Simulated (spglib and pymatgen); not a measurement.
**CaTl2O4: a form to analyse**

The cell below is in an arbitrary setting: basis, origin, orientation and order of atoms are not standard.

```xyz
14
Lattice="-2.9428 0.8839 -1.3098 -7.5138 -0.4443 8.0635 4.1335 7.0737 -8.7725" Properties=species:S:1:pos:R:3 pbc="T T T"
Ca     0.6410     3.8184    -3.4972
Ca     0.4350     7.6815    -8.9455
O     -0.5258     5.8232    -3.7821
O     -1.6670     2.9104    -3.1837
O     -5.0224     1.9354     3.6971
O     -1.3906     1.5159    -0.4866
O     -5.5490     2.0466     0.6961
O      2.0094     5.3080    -5.5665
O     -3.2189     5.5278    -2.1896
O     -5.9121     5.2324    -0.5972
Tl    -3.9824     3.0909     2.1403
Tl    -3.6462     0.0071     3.5628
Tl    -8.2172     0.4179     5.5917
Tl    -2.3543     3.5640    -1.1985
```

Problem. What is the symmetry of this crystal? Give space group, standard cell and sites.

Solution. Orthorhombic, point group mmm, Pearson symbol oS28; the primitive cell holds 14 atoms. Sites, in one of the equivalent choices of origin:

Space group Cmcm (No. 63); a = 3.3403 Å, b = 11.0947 Å, c = 10.5127 Å, α = β = γ = 90.00°

```json
[
 {"atom": "Ca", "site": "4c", "symmetry": "m2m", "x": "0.0000", "y": "0.1091", "z": "0.2500"},
 {"atom": "Tl", "site": "8f", "symmetry": "m..", "x": "0.0000", "y": "0.3655", "z": "0.0719"},
 {"atom": "O", "site": "4c", "symmetry": "m2m", "x": "0.0000", "y": "0.4618", "z": "0.2500"},
 {"atom": "O", "site": "4a", "symmetry": "2/m..", "x": "0.0000", "y": "0.0000", "z": "0.0000"},
 {"atom": "O", "site": "8f", "symmetry": "m..", "x": "0.0000", "y": "0.7198", "z": "0.1170"}
]
```

The structure is the DFT-relaxed one (GGA, GGA+U or r2SCAN) of Materials Project entry mp-5402. (spglib and pymatgen; tolerance 0.01 Å.)
